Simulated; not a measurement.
The program is run on AlN (P6_3/mmc, 4 atoms in the cell), and the run fails. The aim is a self-consistent single point with DFT, PBEsol, plane waves, default PAW files made with PBE.

Cell that was meant: a = 3.0986 Å, b = 3.0986 Å, c = 4.3187 Å, α = 90.00°, β = 90.00°, γ = 120.00°.

Part of the input:

Input for the program:
```yaml
    - [0.000000, 0.000000, 4.318653]
  atoms:
    - { symbol: Al, position_ang: [0.000000, 0.000000, 0.000000] }
    - { symbol: Al, position_ang: [0.000000, 0.000000, 0.500001] }
    - { symbol: N, position_ang: [0.333334, 0.666667, 0.249998] }
    - { symbol: N, position_ang: [0.666667, 0.333332, 0.749999] }
kpoints:
  mp_grid: { grid: [8, 8, 5] }
hamiltonian:
```

Output, abridged:

```
SCF iter   1: F=—  HF=-6595.167062 eV  |F-HF|=—  |Δ(HF+E_count)|=         —  Δρ=4.56e0  dr2=7.54e3  ethr=1.77e-3  ⟨swp⟩=53.4  Hψ=86628  notcnv=0  defer=27
all-band conjugate gradients solve this SCF's bands
preconditioner: auto → none
SCF iter   2: F=—  HF=-2107.993692 eV  |F-HF|=—  |Δ(HF+E_count)|=    4.49e3  Δρ=1.90e0  dr2=1.13e3  ethr=1.77e-3  ⟨swp⟩=17.1  Hψ=35524  notcnv=0  defer=475
   [... lines left out ...]
SCF iter  11: F=—  HF=-1359.238604 eV  |F-HF|=—  |Δ(HF+E_count)|=   7.97e-6  Δρ=8.00e-5  dr2=1.51e-6  ethr=9.07e-8  ⟨swp⟩=3.9  Hψ=5005  notcnv=0
SCF iter  12: F=—  HF=-1359.238604 eV  |F-HF|=—  |Δ(HF+E_count)|=   3.23e-8  Δρ=2.07e-5  dr2=1.14e-7  ethr=9.46e-9  ⟨swp⟩=3.7  Hψ=4639  notcnv=0
SCF iter  13: F=-1359.238604 eV  HF=-1359.238604 eV  |F-HF|=5.64e-11  |Δ(HF+E_count)|=   1.09e-8  Δρ=5.15e-6  dr2=4.67e-9  ethr=6.25e-10  ⟨swp⟩=19.0  Hψ=32276  notcnv=0
Error: refused after 13 iterations: one_centre_occupation = 4.98e0 (threshold 2.00e0); read on the Al atom at site 1 (counted from 0), in its partial waves of l = 2. The loop had accepted its state. The figure is how many electrons the atom's PAW partial-wave expansion lays in one spin orbital inside its sphere. Of a state that the partial waves describe, at an atom whose sphere does not reach far into another's, it is at most what a level can hold: about one, and more with the corrected tetrahedra; the threshold leaves room over one. Most likely the run has filled a ghost state, a level that the dataset's projectors bind and the atom lacks (a dataset that is sound under one [...]
```

What caused this, and what should be changed?

The fault is this: fractional positions typed under position_ang. The same three numbers mean different points as fractional and as Cartesian coordinates. To fix it, make label and numbers agree, by changing either. The run ended without a result after 13 iterations.

The sound input it was made from differs as follows (other fixes are possible):
```diff
-    - { symbol: Al, position_ang: [0.000000, 0.000000, 0.500001] }
-    - { symbol: N, position_ang: [0.333334, 0.666667, 0.249998] }
-    - { symbol: N, position_ang: [0.666667, 0.333332, 0.749999] }
+    - { symbol: Al, position_ang: [0.000000, 0.000000, 2.159327] }
+    - { symbol: N, position_ang: [-0.000002, 1.788964, 1.079663] }
+    - { symbol: N, position_ang: [1.549288, 0.894480, 3.238990] }
```

With that input, the run converged in 6 iterations: free energy E − TS (on the zero of these files) -1808.4699 eV; gap on the k-point mesh 1.66 eV; pressure -0.39 GPa (DFT, PBEsol, plane waves, default PAW files made with PBE).

On the sound input: the starting cell was generated: these elements placed on a structure prototype, without a prior relaxation; it need not be a known phase or ordering of this composition. Its lattice was rescaled by a random factor within 2.5 % of one. The program's pressure includes its estimate of the finite-basis (Pulay) stress. Without the estimate this run gives -0.94 GPa.
